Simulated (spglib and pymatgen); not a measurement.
Space group P4/mmm (No. 123); a = b = 4.5337 Å, c = 7.4136 Å, α = β = γ = 90.00°

```
atom  site  symmetry       x       y       z
----  ----  --------  ------  ------  ------
Er      1a     4/mmm  0.0000  0.0000  0.0000
In      1c     4/mmm  0.5000  0.5000  0.0000
In      4i      2mm.  0.0000  0.5000  0.3058
Co      1b     4/mmm  0.0000  0.0000  0.5000
```

In a 2×2×2 supercell of the conventional cell, repeated periodically, the Co atom at (0.0000, 0.0000, 0.5000) of the first cell is removed; no atom relaxes.

Give the symmetry of the changed crystal and its independent sites.

Tetragonal, point group 4/mmm (order 16, from 16), Pearson symbol tP55. Geometry alone; nothing is said of energy. Sites in one of the equivalent settings:

Space group P4/mmm (No. 123); a = 9.067 Å, b = 9.067 Å, c = 14.827 Å, α = 90.00°, β = 90.00°, γ = 90.00°

```
atom  site  symmetry       x       y       z
----  ----  --------  ------  ------  ------
Er      2g       4mm  0.0000  0.0000  0.2500
Er      4i      2mm.  0.0000  0.5000  0.2500
Er      2h       4mm  0.5000  0.5000  0.2500
In      8r       ..m  0.2500  0.2500  0.2500
In      8s       .m.  0.0000  0.2500  0.0971
In      8s       .m.  0.0000  0.2500  0.4029
In      8t       .m.  0.2500  0.5000  0.0971
In      8t       .m.  0.2500  0.5000  0.4029
Co      1b     4/mmm  0.0000  0.0000  0.5000
Co      2f      mmm.  0.0000  0.5000  0.0000
Co      2e      mmm.  0.0000  0.5000  0.5000
Co      1c     4/mmm  0.5000  0.5000  0.0000
Co      1d     4/mmm  0.5000  0.5000  0.5000
```

The structure is the DFT-relaxed one (GGA, GGA+U or r2SCAN) of Materials Project entry mp-12872. (spglib and pymatgen; tolerance 0.01 Å.)
